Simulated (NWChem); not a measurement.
System: C2H5FOSi; SMILES O=C[C@H](F)[SiH3]

```xyz
10

O      0.7804     2.0335     0.0537
C     -0.2056     1.3692     0.2841
C     -0.4993     0.0471    -0.3867
F     -1.7399    -0.4238     0.0634
Si     0.8349    -1.2801     0.0237
H     -0.9716     1.6736     1.0313
H     -0.5563     0.2032    -1.4730
H      0.3681    -2.5755    -0.5290
H      0.9570    -1.3750     1.4992
H      2.1321    -0.8931    -0.5810
```
Atoms are numbered in this order, from 1.

Program: NWChem. Pople sets run with spherical d functions. Coordinates come from a B3LYP/6-31G* (spherical d) optimisation. Level: B3LYP/6-31G* with SMD (1 M gas to 1 M solution), gas-phase geometry. Reactions with the solvent are ignored.

What does the run give for solvent toluene? Quantities: solvation free energy (kcal/mol); cavity-dispersion-structure term (kcal/mol); dipole in solution (D).


```yaml
solvation free energy (kcal/mol): -3.2
cavity-dispersion-structure term (kcal/mol): -0.9
dipole in solution (D): 1.35
```
